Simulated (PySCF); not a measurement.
Computed shifts of a molecule C4H9FO, PBE/pcSseg-1 (PySCF), GIAO, gas phase, atoms alike by connectivity averaged where their shifts nearly agree, in ppm (number of nuclei): ¹³C: 103.4 (1), 74.0 (1), 33.2 (1), 14.6 (1). ¹⁹F: -245.6 (1). ¹H: 4.40 (1), 4.25 (1), 3.57 (1), 2.29 (1), 1.52 (1), 1.43 (3), -0.27 (1). References: ¹³C against TMS (σ = 182.0 ppm); ¹⁹F against CFCl3 (σ = 133.6 ppm); ¹⁷O against H2O (σ = 334.3 ppm); ¹H against TMS (σ = 31.49 ppm), references at their B3LYP-D3(BJ)/def2-TZVP geometries, non-relativistic. Geometry: ωB97X-D3(BJ)/def2-SVP. The values are those of a single conformer.

Question: Which structure fits?
A) COC[C@H](C)F
B) CC[C@@H](F)CO
C) COC(C)(C)F
D) C[C@H](O)[C@H](C)F

Answer: B, CC[C@@H](F)CO
